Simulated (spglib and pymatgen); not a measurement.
```cif
data_F24I6Pb15
_chemical_formula_sum 'Pb15 I6 F24'
_space_group_name_H-M_alt 'R3m :H'
_space_group_IT_number 160
_space_group_name_Hall 'R 3 -2"'
_cell_length_a 4.33927
_cell_length_b 4.33927
_cell_length_c 58.39370
_cell_angle_alpha 90.000
_cell_angle_beta 90.000
_cell_angle_gamma 120.000
loop_
_atom_site_label
_atom_site_type_symbol
_atom_site_symmetry_multiplicity
_atom_site_Wyckoff_symbol
_atom_site_fract_x
_atom_site_fract_y
_atom_site_fract_z
_atom_site_occupancy
Pb1 Pb 3 a 0.00000 0.00000 0.00603 1
Pb2 Pb 3 a 0.00000 0.00000 0.38877 1
Pb3 Pb 3 a 0.00000 0.00000 0.47727 1
Pb4 Pb 3 a 0.00000 0.00000 0.19333 1
Pb5 Pb 3 a 0.00000 0.00000 0.91980 1
I1 I 3 a 0.00000 0.00000 0.76010 1
I2 I 3 a 0.00000 0.00000 0.62417 1
F1 F 3 a 0.00000 0.00000 0.14663 1
F2 F 3 a 0.00000 0.00000 0.24163 1
F3 F 3 a 0.00000 0.00000 0.34007 1
F4 F 3 a 0.00000 0.00000 0.51897 1
F5 F 3 a 0.00000 0.00000 0.87970 1
F6 F 3 a 0.00000 0.00000 0.04753 1
F7 F 3 a 0.00000 0.00000 0.69300 1
F8 F 3 a 0.00000 0.00000 0.82920 1
```

Decompose the zone-centre vibrations into irreducible representations and say which are IR or Raman active.

Point group 3m, 15 atoms in the primitive cell, 45 modes. Γ = 15A1 + 15E. Acoustic: A1 + E. IR active: 14A1 + 14E. Raman active: 14A1 + 14E. Silent: none. (Labels as in phonopy's character tables, standard setting.)

The structure is the DFT-relaxed one (GGA, GGA+U or r2SCAN) of Materials Project entry mp-540938. (spglib and pymatgen; tolerance 0.01 Å.)
